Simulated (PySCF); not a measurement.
Gas-phase reaction: 2 SnO2 + C4H8 (cis-2-butene) = 2 SnH2 + 4 HCO

Method: PySCF energies plus ideal-gas RRHO corrections (1 bar). † marks an energy on the PBE0/def2-TZVP geometry and frequencies; other levels use their own. MP2 freezes the core. Open shells (unrestricted): HCO (multiplicity 2); the rest are closed-shell singlets. Sn: scalar-relativistic def2 core potential, no spin-orbit coupling. SnO2, SnH2: computed as isolated molecules; such fragments, hydroxides, amides, oligomers or adducts are transient or little studied in the gas. MP2 isn't extrapolated to the basis-set limit.

| level | ΔH°(298 K), kJ |
|---|---|
| BLYP/def2-TZVP† | ___ |
| M06-2X/def2-TZVP† | ___ |
| MP2/def2-TZVPP† | 683 |
| PBE/def2-SVP | ___ |
| PBE0/def2-QZVP† | 538 |
| r2SCAN/def2-TZVP† | 566 |
| LDA/def2-TZVP† | 740 |

Q: Fill in the missing entries.

A: 
- BLYP/def2-TZVP†, ΔH°(298 K), kJ: 506
- M06-2X/def2-TZVP†, ΔH°(298 K), kJ: 549
- PBE/def2-SVP, ΔH°(298 K), kJ: 484
